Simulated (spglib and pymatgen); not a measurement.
# Rb2CuCl3 in Pnma

Space group Pnma (No. 62); a = 12.552 Å, b = 4.201 Å, c = 12.988 Å, α = 90.00°, β = 90.00°, γ = 90.00°

```json
[
 {"atom": "Rb", "site": "4c", "symmetry": ".m.", "x": "0.1725", "y": "0.2500", "z": "0.4744"},
 {"atom": "Rb", "site": "4c", "symmetry": ".m.", "x": "0.0132", "y": "0.2500", "z": "0.8267"},
 {"atom": "Cu", "site": "4c", "symmetry": ".m.", "x": "0.2563", "y": "0.2500", "z": "0.1914"},
 {"atom": "Cl", "site": "4c", "symmetry": ".m.", "x": "0.4340", "y": "0.2500", "z": "0.1403"},
 {"atom": "Cl", "site": "4c", "symmetry": ".m.", "x": "0.1402", "y": "0.2500", "z": "0.0523"},
 {"atom": "Cl", "site": "4c", "symmetry": ".m.", "x": "0.2276", "y": "0.7500", "z": "0.2775"}
]
```

Task: Decompose the zone-centre vibrations into irreducible representations and say which are IR or Raman active.

Result: Point group mmm, 24 atoms in the primitive cell, 72 modes. Γ = 12Ag + 6B1g + 12B2g + 6B3g + 6Au + 12B1u + 6B2u + 12B3u. Acoustic: B1u + B2u + B3u. IR active: 11B1u + 5B2u + 11B3u. Raman active: 12Ag + 6B1g + 12B2g + 6B3g. Silent: 6Au. (Labels as in phonopy's character tables, standard setting.)

Coordinates from mp-640053 of the Materials Project (computed, not measured). (spglib and pymatgen; tolerance 0.01 Å.)
